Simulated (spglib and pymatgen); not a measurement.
## V$_{2}$O$_{5}$: one structure

```cif
data_O20V8
_chemical_formula_sum 'V8 O20'
_space_group_name_H-M_alt 'C2/c'
_space_group_IT_number 15
_space_group_name_Hall '-C 2yc'
_cell_length_a 12.05120
_cell_length_b 4.72428
_cell_length_c 5.39245
_cell_angle_alpha 90.000
_cell_angle_beta 103.645
_cell_angle_gamma 90.000
loop_
_space_group_symop_operation_xyz
  'x, y, z'
  '-x, -y, -z'
  '-x, y, -z+1/2'
  'x, -y, z+1/2'
  'x+1/2, y+1/2, z'
  '-x+1/2, -y+1/2, -z'
  '-x+1/2, y+1/2, -z+1/2'
  'x+1/2, -y+1/2, z+1/2'
loop_
_atom_site_label
_atom_site_type_symbol
_atom_site_symmetry_multiplicity
_atom_site_Wyckoff_symbol
_atom_site_fract_x
_atom_site_fract_y
_atom_site_fract_z
_atom_site_occupancy
V1 V 8 f 0.35712 0.25974 0.25266 1
O1 O 8 f 0.39004 0.06017 0.51755 1
O2 O 8 f 0.20344 0.07018 0.13158 1
O3 O 4 e 0.00000 0.11477 0.75000 1
```

**Question.** Compute the powder pattern for Cu Kα radiation (λ = 1.54184 Å).

**Answer.** Simulated powder pattern, Cu Kα, λ = 1.54184 Å (kinematic, ideal powder, no thermal factors, no anomalous dispersion; the 30 strongest lines at most, above 1 %, up to 2θ = 90°):

| 2θ (°) | d (Å) | I/Imax (%) | hkl |
|---|---|---|---|
| 15.13 | 5.856 | 28 | (200) |
| 25.32 | 3.517 | 100 | (-1 1 1) |
| 27.67 | 3.224 | 78 | (111) |
| 30.53 | 2.928 | 52 | (400) |
| 31.47 | 2.842 | 88 | (-3 1 1) |
| 34.22 | 2.620 | 34 | (002) |
| 37.06 | 2.426 | 20 | (311) |
| 38.10 | 2.362 | 9.2 | (020) |
| 41.70 | 2.166 | 25 | (112) |
| 43.11 | 2.098 | 20 | (510) |
| 43.34 | 2.088 | 15 | (-2 2 1) |
| 46.53 | 1.952 | 8.0 | (600) |
| 49.59 | 1.838 | 18 | (420)+(-5 1 2) |
| 52.04 | 1.757 | 7.6 | (402) |
| 52.13 | 1.754 | 34 | (022) |
| 54.84 | 1.674 | 16 | (-1 1 3) |
| 55.85 | 1.646 | 15 | (-3 1 3) |
| 56.75 | 1.622 | 30 | (-4 2 2) |
| 57.13 | 1.612 | 31 | (-7 1 1) |
| 58.59 | 1.575 | 6.9 | (113) |
| 61.64 | 1.505 | 6.4 | (620) |
| 64.73 | 1.440 | 8.3 | (-3 3 1) |
| 65.49 | 1.425 | 12 | (711) |
| 65.70 | 1.421 | 6.0 | (-6 2 2) |
| 66.10 | 1.414 | 7.9 | (602) |
| 66.29 | 1.410 | 9.6 | (422) |
| 66.61 | 1.404 | 8.3 | (313) |
| 68.16 | 1.376 | 22 | (331) |
| 71.07 | 1.326 | 8.3 | (-7 1 3)+(-3 3 2) |
| 72.10 | 1.310 | 5.1 | (004) |

Coordinates from mp-542844 of the Materials Project (computed, not measured). Analysis: spglib and pymatgen, 0.01 Å.
